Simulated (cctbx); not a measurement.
## Occupancies in Mn2NiS4

Cell a = 3.6680 Å, b = 6.4770 Å, c = 6.9500 Å, α = 98.72°, β = 99.49°, γ = 91.88°; space group P1 (no. 1); nominal formula Mn2NiS4.

Simulated single-crystal data (cctbx): Cu Kα, λ = 1.54184 Å, to d = 0.8 Å, 80 % of the full sphere, strongest reflection 40000 counts, noise from counting, a 3 % proportional error and a noise floor of 2 counts (s.d.); no absorption, and some extinction, which the refinements don't model.

With every site full:

```text
Rint 0.000, 1025 unique reflections to 0.80 A
cycle     R1     wR2    GooF  max shift (A)
   1  0.0832  0.2610   6.374   0.00253
   2  0.0259  0.0706   1.724   0.00011
final R1 0.0259 wR2 0.0706 GooF 1.724  parameters 63  data/parameter 16.3
atom        x        y        z      Ueq    occ   su(xyz)  su(Uiso or U11)
Ni1    0.24711  0.41779  0.56603   0.0199  1.000  0.00022  0.0004
Mn1    0.54183  0.50346  0.03818   0.0233  1.000  0.00020  0.0004
Mn2    0.97116  0.99374  0.97037   0.0137  1.000  0.00018  0.0004
S1     0.83865  0.59195  0.76822   0.0214  1.000  0.00034  0.0006
S2     0.44154  0.15170  0.81189   0.0382  1.000  0.00045  0.0008
S3     0.55614  0.87083  0.14796   0.0191  1.000  0.00033  0.0006
S4     0.15365  0.38934  0.22702   0.0163  1.000  0.00032  0.0005
difference map: max 0.35 min -1.01 rms 0.13
Q1    0.7669  0.5644  0.7948    1    0.36  0.40 A from S1
Q2    0.0083  0.6329  0.4883    1    0.35  1.78 A from Ni1
Q3    0.5170  0.5558  0.1365    1    0.33  0.74 A from Mn1
Q4    0.2645  0.4343  0.5588    1    0.33  0.14 A from Ni1
Q5    0.3201  0.7714  0.0149    1    0.33  1.24 A from S3
Q6    0.7528  0.7942  0.9987    1    0.31  1.40 A from S3
```

With the occupancies of the suspect sites free, each still typed as its main element:

```text
Rint 0.000, 1025 unique reflections to 0.80 A
cycle     R1     wR2    GooF  max shift (A)
   1  0.1080  0.2983   7.289   0.00154
   5  0.0160  0.0404   0.987   0.00003
final R1 0.0160 wR2 0.0404 GooF 0.987  parameters 64  data/parameter 16.0
atom        x        y        z      Ueq    occ   su(xyz)  su(Uiso or U11)
Ni1    0.24712  0.41780  0.56599   0.0207  1.000  0.00013  0.0002
Mn1    0.54183  0.50335  0.03802   0.0243  1.000  0.00012  0.0002
Mn2    0.97099  0.99378  0.97042   0.0146  1.000  0.00010  0.0002
S1     0.83833  0.59172  0.76829   0.0222  1.000  0.00020  0.0003
S2     0.44149  0.15186  0.81197   0.0244  0.759  0.00026  0.0005
S3     0.55671  0.87103  0.14805   0.0199  1.000  0.00019  0.0003
S4     0.15384  0.38934  0.22715   0.0170  1.000  0.00018  0.0003
su of occupancy S2: 0.005
difference map: max 0.23 min -0.27 rms 0.07
Q1    0.7549  0.7672  0.9923    1    0.24  1.49 A from S3
Q2    0.0464  0.6344  0.5007    1    0.23  1.69 A from Ni1
Q3    0.3083  0.7696  0.0046    1    0.22  1.31 A from S3
Q4    0.4213  0.1858  0.6120    1    0.20  1.43 A from S2
Q5    0.0805  0.3429  0.3875    1    0.20  1.26 A from S4
Q6    0.0178  0.9832  0.8253    1    0.20  1.04 A from Mn2
```

**Question.** What is the disorder?

X-rays count electrons. S2 refines to 0.759(0.005), or 12.1 electrons; the site truly holds 0.75 S, 12.0 electrons, which is 0.750 of S. A value under 1 can't tell vacancies from a lighter guest, and one over 1 needs a heavier guest; chemistry or a second radiation must settle which. Occupancy correlates with U and the scale, so the match is approximate.

Freeing them takes R1 from 0.0259 to 0.0160 and GooF from 1.72 to 0.99.

The model was made for the exercise: a known structure type with other elements put in, its volume estimated, not relaxed; displacement parameters are assumed.

What the underlying runs cost (cctbx, Mn2NiS4), all on 1 thread of Arm Neoverse N1, shared host:

| run | wall time |
| --- | --- |
| refinement (altered settings) | 0.69 s |
| refinement | 0.85 s |

[Middle refinement cycles are left out of these outputs.]

[Logs are printed without paths, hosts, clocks, repeated set-up lines and the standing remarks that a program may print on its own settings, such as how far it seeks lower states.]
